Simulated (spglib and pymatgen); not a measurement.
## Ca3BCNCl2 in Pnma

Space group Pnma (No. 62); a = 13.9030 Å, b = 3.8512 Å, c = 11.2365 Å, α = 90.00°, β = 90.00°, γ = 90.00°

```csv
atom,site,symmetry,x,y,z
Ca,4c,.m.,0.1368,0.2500,0.5682
Ca,4c,.m.,0.1867,0.2500,0.2006
Ca,4c,.m.,0.3959,0.2500,0.3621
B,4c,.m.,0.2435,0.2500,0.8972
C,4c,.m.,0.2064,0.2500,0.7773
N,4c,.m.,0.2700,0.2500,0.0141
Cl,4c,.m.,0.0534,0.7500,0.1060
Cl,4c,.m.,0.0119,0.2500,0.3600
```

The cell is strained by +3 % along [010]; perpendicular directions and fractional coordinates are kept.

Task: Give the symmetry of the changed crystal and its independent sites.

Result: Orthorhombic, point group mmm (order 8, from 8), Pearson symbol oP32. Geometry alone; nothing is said of energy. Sites in one of the equivalent settings:

Space group Pnma (No. 62); a = 13.903 Å, b = 3.967 Å, c = 11.236 Å, α = β = γ = 90.00°

```
atom  site  symmetry       x       y       z
----  ----  --------  ------  ------  ------
Ca      4c       .m.  0.1368  0.2500  0.5682
Ca      4c       .m.  0.1867  0.2500  0.2006
Ca      4c       .m.  0.3959  0.2500  0.3621
B       4c       .m.  0.2435  0.2500  0.8972
C       4c       .m.  0.2064  0.2500  0.7773
N       4c       .m.  0.2700  0.2500  0.0141
Cl      4c       .m.  0.0534  0.7500  0.1060
Cl      4c       .m.  0.0119  0.2500  0.3600
```

Coordinates from mp-649453 of the Materials Project (computed, not measured). By spglib and pymatgen, symprec 0.01 Å.
